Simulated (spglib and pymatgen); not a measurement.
Total pair distribution g(r) of the ideal crystal, all pairs weighted alike, broadened by a Gaussian of σ = 0.08 Å:

```csv
r (Å),g(r)
1.9,0.00
2.0,0.03
2.1,0.58
2.2,2.55
2.3,2.38
2.4,0.47
2.5,0.02
2.6,0.00
2.7,0.00
2.8,0.00
2.9,0.00
3.0,0.00
3.1,0.00
3.2,0.00
3.3,0.11
3.4,1.01
3.5,2.69
3.6,3.31
3.7,3.32
3.8,2.10
3.9,0.98
4.0,1.37
4.1,2.35
4.2,1.39
4.3,0.53
4.4,0.74
4.5,0.81
4.6,0.29
4.7,0.17
4.8,0.79
4.9,1.29
5.0,0.79
5.1,0.20
5.2,0.35
5.3,0.59
5.4,0.42
5.5,0.60
5.6,1.47
5.7,2.26
5.8,1.71
5.9,0.60
6.0,0.08
```

Problem. Which structure gives this pair distribution?
A. Cs3CoCl5, I4/mcm (No. 140), a = b = 9.2983 Å, c = 14.4477 Å, α = β = γ = 90.00°
B. Cs2CoBr4, Pnma (No. 62), a = 10.2623 Å, b = 7.7428 Å, c = 13.5696 Å, α = β = γ = 90.00°
C. Cs2CoCl4, Pnma (No. 62), a = 9.8231 Å, b = 7.3762 Å, c = 12.9498 Å, α = β = γ = 90.00°
D. CsPdCl3, Ibam (No. 72), a = 10.6335 Å, b = 13.8006 Å, c = 8.6750 Å, α = β = γ = 90.00°

Solution. C, Cs2CoCl4, Pnma (No. 62), a = 9.8231 Å, b = 7.3762 Å, c = 12.9498 Å, α = β = γ = 90.00°

Other candidates: Cs2CoBr4, DFT-relaxed, Materials Project mp-1214168; Cs3CoCl5, DFT-relaxed, Materials Project mp-1105622; CsPdCl3, DFT-relaxed, Materials Project mp-29882.

Structure: Materials Project mp-1193242, relaxed with DFT. (spglib and pymatgen; tolerance 0.01 Å.)
